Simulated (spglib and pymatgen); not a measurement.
**LiMgAsO$_{4}$ in Pnma**

Space group Pnma (No. 62); a = 10.5793 Å, b = 6.0508 Å, c = 4.9466 Å, α = 90.00°, β = 90.00°, γ = 90.00°

```tsv
atom	site	symmetry	x	y	z
Li	4a	-1	0.0000	0.0000	0.0000
Mg	4c	.m.	0.2252	0.7500	0.4939
As	4c	.m.	0.0943	0.2500	0.4349
O	8d	1	0.1711	0.0310	0.2783
O	4c	.m.	0.0981	0.2500	0.7801
O	4c	.m.	0.4450	0.2500	0.2035
```

Q: How many optical modes are there at Γ, of which symmetry, and which show in IR and Raman spectra?

A: Point group mmm, 28 atoms in the primitive cell, 84 modes. Γ = 11Ag + 7B1g + 11B2g + 7B3g + 10Au + 14B1u + 10B2u + 14B3u. Acoustic: B1u + B2u + B3u. IR active: 13B1u + 9B2u + 13B3u. Raman active: 11Ag + 7B1g + 11B2g + 7B3g. Silent: 10Au. (Labels as in phonopy's character tables, standard setting.)

Coordinates from mp-8870 of the Materials Project (computed, not measured). Worked out with spglib and pymatgen to 0.01 Å.
